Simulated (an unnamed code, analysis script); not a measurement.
# Free-standing triangular Fe monolayer, spacing 2.394 Å: moments against in-plane size, part 2 of 2

How do the moments of a free-standing triangular Fe monolayer, spacing 2.394 Å answer to compression and expansion?

unnamed code; PBE, PAW set soft_1.

So far, largest spin moment in the atom's sphere (μB): step 2 (two spin channels first) 2.51; step 4 (factor 0.8, typed moments) 1.67; step 5 (factor 0.8, starting moments cut to 30 %) 1.67; step 6 (factor 0.94, typed moments) 2.32.

## 7. Factor 1.07, typed moments

Level of this step: unnamed-code DFT, collinear, cell scaled along its periodic directions; PBE, PAW set soft_1; PAW set soft_1 (unnamed code).

input.yaml reads:

```yaml
crystal:
  lattice:
    - [2.47637286, 0.0, 0.0]
    - [-1.23818643, 2.14460199, 0.0]
    - [0.0, 0.0, 14.0]
  atoms:
    - { symbol: Fe, position: [0.0, 0.0, 0.5], spin: 2.8 }
magnetization:
  spin_polarized: true
kpoints:
  mp_grid: { grid: [28, 28, 1] }
hamiltonian:
  xc: pbe
  pseudopotentials: { kind: paw, paw: { folder: soft_1 } }
scf:
  occupations: { method: fermi_dirac, width: 0.05 }
  max_iter: 120
  convergence: { dr2_threshold: 1.0e-08 }
  lower_state_search: "off"
basis:
  ecutwfc: 420.0
output:
  stress: true
```

The run is started by

```
> dft run input.yaml --threads 1 --pin off --max-ram 2560MiB --backend cpu --events-out ev --progress --plain --runs-dir out
```

Numbers of over 12 decimals in the logs are rounded to 6 here.

The log of the run:

```text
[...]
Crystal: 1 atoms, lattice volume = 74.352 Å³
Basis set: ecut = 420 eV, 1385 PW (Γ)
Bands: 14, of which v1, the nominal top of the filled ones, is band 8 counted from 1 (7 counted from 0)
Symmetry: 24 space group operations
[...]
k-points: 80 of 784
[...]
Internal energy: -4478.921534 eV  (E = F + TS)
E sigma→0 (E₀):  -4478.926508 eV
Entropy (-TS):   -0.009947 eV (-9.947 meV/atom)
Fermi energy:    -0.993896 eV
[...]
--- Stress (GPa, compression-positive) ---
       -1.573670       0.000000      -0.000000
        0.000000      -1.573670      -0.000000
       -0.000000      -0.000000      -0.000600
  P = ⅓ Tr σ = -1.0493 GPa (-10.493 kbar)
[key lines of the parts left out:]
SCF converged after 15 iterations
Magnetization: 2.8292 μB (9.4146 up, 6.5854 down)
Free energy (F): -4478.931481 eV
```

Run time: 9.6 s. Hardware: 1 thread of Arm Neoverse V2, shared host; peak memory 0.39 GiB.

It ends ferromagnetic, with 2.75 μB on the largest site.

For the largest spin moment in the atom's sphere, step 4 gave 1.67 μB; this run, with scale 1.07, gives 2.75 μB (+65 %).

## 8. Factor 1.25, typed moments

input.yaml, as its differences from that of step 7:

```diff
@@ -2,4 +2,4 @@
   lattice:
-    - [2.47637286, 0.0, 0.0]
-    - [-1.23818643, 2.14460199, 0.0]
+    - [2.67657337, 0.0, 0.0]
+    - [-1.33828668, 2.31798074, 0.0]
     - [0.0, 0.0, 14.0]
```

The log of the run:

```text
[...]
Crystal: 1 atoms, lattice volume = 86.859 Å³
Basis set: ecut = 420 eV, 1733 PW (Γ)
Bands: 14, of which v1, the nominal top of the filled ones, is band 8 counted from 1 (7 counted from 0)
Symmetry: 24 space group operations
[...]
k-points: 80 of 784
[...]
Internal energy: -4478.652867 eV  (E = F + TS)
E sigma→0 (E₀):  -4478.659448 eV
Entropy (-TS):   -0.013162 eV (-13.162 meV/atom)
Fermi energy:    -1.130145 eV
[...]
--- Stress (GPa, compression-positive) ---
       -4.658984      -0.000000      -0.000000
       -0.000000      -4.658984      -0.000000
       -0.000000      -0.000000      -0.000510
  P = ⅓ Tr σ = -3.1062 GPa (-31.062 kbar)
[key lines of the parts left out:]
SCF converged after 17 iterations
Magnetization: 3.0128 μB (9.5064 up, 6.4936 down)
Free energy (F): -4478.666029 eV
```

The job ended after 12 s (1 thread; peak memory 0.4 GiB).

It ends ferromagnetic, with 3.00 μB on the largest site.

Between step 4 and this run (scale 1.25) the value for the largest spin moment in the atom's sphere moves from 1.67 μB to 3.00 μB (+79 %).

## 9. Factor 1.36, no spin

input.yaml, the sections that differ from step 8:

```yaml
crystal:
  lattice:
    - [2.79185977, 0.0, 0.0]
    - [-1.39592988, 2.4178217, 0.0]
    - [0.0, 0.0, 14.0]
  atoms:
    - { symbol: Fe, position: [0.0, 0.0, 0.5] }
scf:
  occupations: { method: fermi_dirac, width: 0.05 }
  max_iter: 120
  convergence: { dr2_threshold: 1.0e-08 }
# kpoints, hamiltonian, basis, output: as in step 8
# magnetization: removed
```

The log of the run:

```text
[...]
Crystal: 1 atoms, lattice volume = 94.503 Å³
Basis set: ecut = 420 eV, 1871 PW (Γ)
Bands: 12, of which v1, the nominal top of the filled ones, is band 8 counted from 1 (7 counted from 0)
Symmetry: 24 space group operations
[...]
k-points: 80 of 784
[...]
SCF iter   1: F=—  HF=-4477.456644 eV  |F-HF|=—  |Δ(HF+E_count)|=         —  Δρ=4.13e-2  dr2=2.07e0  ethr=3.10e-3  ⟨swp⟩=5.5  Hψ=5537  notcnv=0
[...]
SCF iter  10: F=-4477.062058 eV  HF=-4477.062058 eV  |F-HF|=3.67e-9  |Δ(HF+E_count)|=   9.14e-8  Δρ=1.87e-6  dr2=1.20e-9  ethr=6.25e-11  ⟨swp⟩=5.0  Hψ=3598  notcnv=0
SCF 1 converged in 10 iterations: F = -4477.062058 eV  dr2 = 1.20e-9
[...]
SCF converged after 10 iterations
Free energy (F): -4477.062058 eV
[...]
Internal energy: -4476.988293 eV  (E = F + TS)
E sigma→0 (E₀):  -4477.025175 eV
Entropy (-TS):   -0.073765 eV (-73.765 meV/atom)
Fermi energy:    -2.225336 eV
[...]
--- Stress (GPa, compression-positive) ---
       -8.642062       0.000000       0.000000
        0.000000      -8.642062       0.000000
        0.000000       0.000000      -0.000574
  P = ⅓ Tr σ = -5.7616 GPa (-57.616 kbar)
```

Run time: 4.3 s. Hardware: 1 thread; peak memory 0.36 GiB.

This is the reference without moments at this size.

The other 18 runs of this kind were made alike; their results stand in the table below.

## 10. Analysis

| factor | E typed (meV/atom) | E small | E no spin | largest moment, typed (μB) | small | state, typed | state, small |
| --- | --- | --- | --- | --- | --- | --- | --- |
| 0.8 | 611.1 | 611.1 | 807.2 | 1.67 | 1.67 | ferromagnetic | ferromagnetic |
| 0.87 | 222.1 | 222.1 | 572.8 | 2.08 | 2.08 | ferromagnetic | ferromagnetic |
| 0.94 | 44.1 | 44.1 | 556.1 | 2.32 | 2.32 | ferromagnetic | ferromagnetic |
| 1 | 0.0 | 0.0 | 648.9 | 2.49 | 2.49 | ferromagnetic | ferromagnetic |
| 1.07 | 21.9 | 21.9 | 833.3 | 2.75 | 2.75 | ferromagnetic | ferromagnetic |
| 1.15 | 112.9 | 112.9 | 1101.2 | 2.88 | 2.88 | ferromagnetic | ferromagnetic |
| 1.25 | 287.3 | 287.3 | 1473.7 | 3.00 | 3.00 | ferromagnetic | ferromagnetic |
| 1.36 | 524.9 | 524.9 | 1891.3 | 3.13 | 3.13 | ferromagnetic | ferromagnetic |

## 11. Results

```yaml
lowest_run: factor 1, typed moments
largest_moment_typed_start: 1.67 μB at 0.8 to 3.13 μB at 1.36
gain_by_magnetism: 196.2 to 1366.3 meV/atom
```

**Reading.** From a factor of 0.8 to 1.36 the largest moment goes from 1.7 to 3.13 μB. The moment grows with the cell, as narrower bands favour. Site moments are taken in spheres that grow with the cell. Both magnetic starts, which share one pattern of signs, end on one state at every size; other orders were not tried. Without spin the lowest energy lies at 0.94, under the magnetic state's 1: moments expand the cell. The cell's shape and the atoms were not relaxed. The 24 scaled-cell runs took 3.4 min of wall time, added up.

[Logs and program files are shortened in this print: banners, set-up blocks, solver, clock and traceback lines can be left out without a mark of their own.]

[Logs are printed without paths, hosts, clocks, repeated set-up lines and the standing remarks that a program may print on its own settings, such as how far it seeks lower states.]

[Hosts, paths, dates, database ids (printed as entryN), source tags and the programs' standing remarks are cut or masked in the printed files.]

[Where the input sets lower_state_search to off, the program did not look for lower states, so one may exist.]
